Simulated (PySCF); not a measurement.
Gas-phase reaction: 2 SnCl₄ + C = 2 SnCl₂ + CCl₄

Computed with PySCF (xtb for GFN2) and rigid-rotor harmonic-oscillator thermochemistry at 1 bar. † marks an energy on the PBE0/def2-TZVP geometry and frequencies; other levels use their own. CCSD(T) freezes the core. Open shells (unrestricted): C (multiplicity 3, electronic degeneracy 9); the rest are closed-shell singlets. GFN2 has no spin-polarisation term. Spin-orbit splitting is ignored; it lowers the true energy and changes the entropy of C. B3LYP is the form with VWN-RPA correlation. Sn: scalar-relativistic def2 core potential, no spin-orbit coupling. CCSD(T) isn't extrapolated to the basis-set limit; its ΔH°(298 K) is -188.7 kJ in def2-SVP and -208.2 kJ in def2-TZVPP. The harmonic model lacks anharmonicity and excited electronic states, which grow with temperature; levels with a mode under 35 cm⁻¹ are left out. Soft modes under 120 cm⁻¹ make the harmonic entropy rough for SnCl₄, SnCl₂.

```tsv
level	ΔE electronic, kJ	ΔH°(298 K), kJ	ΔS°(298 K), J/K	ΔG°(1200 K), kJ
B3LYP/def2-TZVP†	-293	-291	27	-308
CCSD(T)/def2-SVP†	-191	-189	27	-206
CCSD(T)/def2-TZVPP†	-211	-208	27	-225
GFN2-xTB	-826	-824	9	-820
PBE/def2-TZVP†	-356	-353	27	-370
```
ΔH° is lowest at GFN2-xTB and highest at CCSD(T)/def2-SVP†. No reference value is set beside these.
